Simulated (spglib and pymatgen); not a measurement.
```cif
data_Ge2Mn6
_chemical_formula_sum 'Mn6 Ge2'
_space_group_name_H-M_alt 'P63/mmc'
_space_group_IT_number 194
_space_group_name_Hall '-P 6c 2c'
_cell_length_a 5.17779
_cell_length_b 5.17779
_cell_length_c 4.17843
_cell_angle_alpha 90.000
_cell_angle_beta 90.000
_cell_angle_gamma 120.000
loop_
_atom_site_label
_atom_site_type_symbol
_atom_site_symmetry_multiplicity
_atom_site_Wyckoff_symbol
_atom_site_fract_x
_atom_site_fract_y
_atom_site_fract_z
_atom_site_occupancy
Mn1 Mn 6 h 0.32268 0.16134 0.25000 1
Ge1 Ge 2 c 0.33333 0.66667 0.25000 1
```

Q: Do the factor-group analysis of the Γ-point phonons.

A: Point group 6/mmm, 8 atoms in the primitive cell, 24 modes. Γ = A1g + A2g + 2B1g + E1g + 3E2g + 2A2u + B1u + B2u + 3E1u + E2u. Acoustic: A2u + E1u. IR active: A2u + 2E1u. Raman active: A1g + E1g + 3E2g. Silent: A2g + 2B1g + B1u + B2u + E2u. (Labels as in phonopy's character tables, standard setting.)

Structure: Materials Project mp-1078873, relaxed with DFT. Worked out with spglib and pymatgen to 0.01 Å.
